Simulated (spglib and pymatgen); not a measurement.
Space group Fd-3m, origin choice 1 (No. 227); a = b = c = 9.901 Å, α = β = γ = 90.00°

| atom | site | symmetry | x | y | z |
|---|---|---|---|---|---|
| Y | 16c | .-3m | 0.1250 | 0.1250 | 0.1250 |
| Mn | 16d | .-3m | 0.6250 | 0.6250 | 0.6250 |
| O | 8a | -43m | 0.0000 | 0.0000 | 0.0000 |
| O | 48f | 2.mm | 0.0000 | 0.0000 | 0.2974 |

**Question.** With the formal charges Y +3, Mn +4, O -2, give the electrostatic site potentials and the Ewald energy per formula unit.

**Answer.** Ewald energy -452.54 eV per Y2Mn2O7 (-43663 kJ/mol). Potentials: Y (16c) -31.46 V, Mn (16d) -46.74 V, O (8a) 23.99 V, O (48f) 24.53 V (zero of potential: the cell average). This is the point-charge term alone, without repulsion, polarisation or covalency.

Coordinates from mp-18831 of the Materials Project (computed, not measured). By spglib and pymatgen, symprec 0.01 Å.
